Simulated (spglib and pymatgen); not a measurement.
**Ho2Pt2O7 in Fd-3m**

```cif
data_Ho16O56Pt16
_chemical_formula_sum 'Ho16 Pt16 O56'
_space_group_name_H-M_alt 'Fd-3m :1'
_space_group_IT_number 227
_space_group_name_Hall 'F 4d 2 3 -1d'
_cell_length_a 10.16141
_cell_length_b 10.16141
_cell_length_c 10.16141
_cell_angle_alpha 90.000
_cell_angle_beta 90.000
_cell_angle_gamma 90.000
loop_
_atom_site_label
_atom_site_type_symbol
_atom_site_symmetry_multiplicity
_atom_site_Wyckoff_symbol
_atom_site_fract_x
_atom_site_fract_y
_atom_site_fract_z
_atom_site_occupancy
Ho1 Ho 16 c 0.12500 0.12500 0.12500 1
Pt1 Pt 16 d 0.62500 0.62500 0.62500 1
O1 O 48 f 0.00000 0.00000 0.28368 1
O2 O 8 a 0.00000 0.00000 0.00000 1
```

**Question.** What layers does a cut along (111) meet, and what is the surface unit cell?

**Answer.** Surface mesh 7.185 Å × 7.185 Å, angle 120.0°, area 44.71 Å². The stacking repeats (up to a lateral shift) every 5.867 Å. Layers (atoms within 0.1 Å grouped), per mesh:

```
layer  height (Å)   atoms  formal charge  gap to next (Å)
-----  ----------  ------  -------------  ---------------
1            0.00      O3             -6             0.20
2            0.20       O             -2             0.73
3            0.93  Ho3 Pt            +13             0.73
4            1.66       O             -2             0.20
5            1.86      O3             -6             1.47
6            3.33      O3             -6             0.54
7            3.86  Pt3 Ho            +15             0.54
8            4.40      O3             -6             1.47
```

With formal charges Ho +3, Pt +4, O -2: every repeat unit of whole layers carries a dipole, Tasker type III (polar); the ideal cut needs charge compensation.

Coordinates from mp-755635 of the Materials Project (computed, not measured). Analysis: spglib and pymatgen, 0.01 Å.
